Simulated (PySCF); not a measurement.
Gas-phase reaction: C₆H₆ + 3 C₂H₄ → 3 C₄H₆ (butadiene)

Computed with PySCF and rigid-rotor harmonic-oscillator thermochemistry at 1 bar. The comparison is the NASA 1993 polynomial table, which mixes measured and estimated data. † marks an energy on the PBE0/def2-TZVP geometry and frequencies; other levels use their own. MP2 freezes the core. 6-31G* has spherical d functions here. All species are closed-shell singlets. B3LYP is the form with VWN-RPA correlation. MP2 isn't extrapolated to the basis-set limit; its ΔH°(298 K) is 117.6 kJ in def2-SVP and 118.5 kJ in def2-TZVPP. The harmonic model lacks anharmonicity and excited electronic states, which grow with temperature; levels with a mode under 35 cm⁻¹ are left out. Internal rotation in C₄H₆ (butadiene) is treated as a harmonic vibration of one conformer, which makes the entropy rough.

```tsv
level	ΔH°(298 K), kJ	minus table	ΔG°(2500 K), kJ
table	89.6	-	211.4
B3LYP/6-31G*	95.0	5.4	281.7
B3LYP/def2-TZVP†	96.3	6.7	280.9
BLYP/def2-TZVP†	89.7	0.1	274.4
M06-2X/def2-TZVP†	98.0	8.4	282.6
MP2/def2-SVP†	117.6	28.0	302.3
MP2/def2-TZVPP†	118.5	28.9	303.2
PBE/def2-TZVP†	89.3	-0.3	274.1
PBE0/def2-TZVP	99.5	9.9	284.2
LDA/def2-TZVP†	81.0	-8.6	265.6
ωB97X-V/def2-TZVP†	104.8	15.2	289.5
```
